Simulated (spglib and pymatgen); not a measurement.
Space group P6₃/mmc (No. 194); a = b = 3.072 Å, c = 18.624 Å, α = β = 90.00°, γ = 120.00°

| atom | site | symmetry | x | y | z |
|---|---|---|---|---|---|
| Ti | 4f | 3m. | 0.6667 | 0.3333 | 0.1274 |
| Ti | 2a | -3m. | 0.0000 | 0.0000 | 0.0000 |
| Al | 2b | -6m2 | 0.0000 | 0.0000 | 0.2500 |
| C | 4f | 3m. | 0.3333 | 0.6667 | 0.0695 |

Q: Do the factor-group analysis of the Γ-point phonons.

A: Point group 6/mmm, 12 atoms in the primitive cell, 36 modes. Γ = 2A1g + 3B1g + 2E1g + 3E2g + 4A2u + 3B2u + 4E1u + 3E2u. Acoustic: A2u + E1u. IR active: 3A2u + 3E1u. Raman active: 2A1g + 2E1g + 3E2g. Silent: 3B1g + 3B2u + 3E2u. (Labels as in phonopy's character tables, standard setting.)

Structure: Materials Project mp-3747, relaxed with DFT. By spglib and pymatgen, symprec 0.01 Å.
